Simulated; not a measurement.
Worked example: self-consistent single point of BN (F-43m, 2 atoms in the cell) in the unnamed code.

Level of theory: PBEsol, PAW files made with PBE (plane waves; the unnamed code).

```
BN
1.0
    0.00000     1.84854     1.84854
    1.84854     0.00000     1.84854
    1.84854     1.84854     0.00000
B N
1 1
Direct
  0.00000   0.00000   0.00000
  0.75000   0.75000   0.75000
```

Reference input (self-consistent single point, DFT, PBEsol, plane waves, PAW files made with PBE): basis.ecutwfc = 420 eV; kpoints.mp_grid.grid = 8 8 8; hamiltonian.xc = pbesol; hamiltonian.pseudopotentials = {kind: paw} (the program's default PAW files); scf.occupations.method = fixed. This run's input differs from it in these lines:

Input for the unnamed code:
```diff
@@ -9,3 +9,3 @@
 basis:
-  ecutwfc: 420.0
+  ecutwfc: 170.0
 kpoints:
```

Output, abridged:

```
SCF iter   1: F=—  HF=-526.849980 eV  |F-HF|=—  |Δ(HF+E_count)|=         —  Δρ=1.50e-1  dr2=1.03e0  ethr=3.10e-3  ⟨swp⟩=3.1  Hψ=1253  notcnv=0  defer=38
all-band conjugate gradients solve this SCF's bands
preconditioner: auto → none
SCF iter   2: F=—  HF=-526.660201 eV  |F-HF|=—  |Δ(HF+E_count)|=   1.90e-1  Δρ=7.23e-2  dr2=2.34e-1  ethr=3.10e-3  ⟨swp⟩=1.0  Hψ=464  notcnv=0
SCF iter   3: F=—  HF=-526.604826 eV  |F-HF|=—  |Δ(HF+E_count)|=   5.54e-2  Δρ=5.44e-3  dr2=2.92e-3  ethr=2.93e-3  ⟨swp⟩=1.0  Hψ=232  notcnv=0
SCF iter   4: F=—  HF=-526.603809 eV  |F-HF|=—  |Δ(HF+E_count)|=   1.02e-3  Δρ=9.17e-4  dr2=6.37e-5  ethr=3.65e-5  ⟨swp⟩=2.3  Hψ=384  notcnv=0  defer=52
SCF iter   5: F=—  HF=-526.604178 eV  |F-HF|=—  |Δ(HF+E_count)|=   3.69e-4  Δρ=2.04e-4  dr2=1.88e-6  ethr=7.96e-7  ⟨swp⟩=1.3  Hψ=251  notcnv=0  defer=2
SCF iter   6: F=-526.604178 eV  HF=-526.604178 eV  |F-HF|=9.45e-9  |Δ(HF+E_count)|=   1.80e-7  Δρ=1.55e-5  dr2=1.85e-8  ethr=1.25e-9  ⟨swp⟩=5.7  Hψ=1168  notcnv=0
SCF 1 converged in 6 iterations: F = -526.604178 eV  dr2 = 1.85e-8
Free energy (F): -526.604178 eV
Internal energy: -526.604178 eV  (E = F + TS)
E sigma→0 (E₀):  -526.604178 eV
Fermi energy:    10.898313 eV
--- Forces (eV/Å), atoms counted from 1 ---
  atom   1  B     -0.00000000     0.00000000    -0.00000000
  atom   2  N      0.00000000     0.00000000    -0.00000000
--- Stress (GPa, compression-positive) ---
       10.232196       0.000000      -0.000000
       -0.000000      10.232196       0.000000
       -0.000000       0.000000      10.232196
  P = ⅓ Tr σ = 10.2322 GPa (102.322 kbar)
  The stress holds the Pulay correction. Without it, at fixed plane waves, as pw.x and ABINIT print it: P = -214.4438 GPa
```

The run converged in 6 iterations. Against the reference run the free energy rises by 3.58 eV/atom, the pressure goes from -25.30 to 10.23 GPa and the gap on the mesh goes from 4.210 to 3.453 eV.

The starting cell comes from a database of computed structures (which also holds hypothetical and non-ambient phases and stackings), without a prior relaxation at this level. Its lattice was rescaled by a random factor within 2.5 % of one. The unnamed code's pressure includes its estimate of the finite-basis (Pulay) stress. Without the estimate this run gives -214.44 GPa. The cutoff lies below the one recommended for these files.
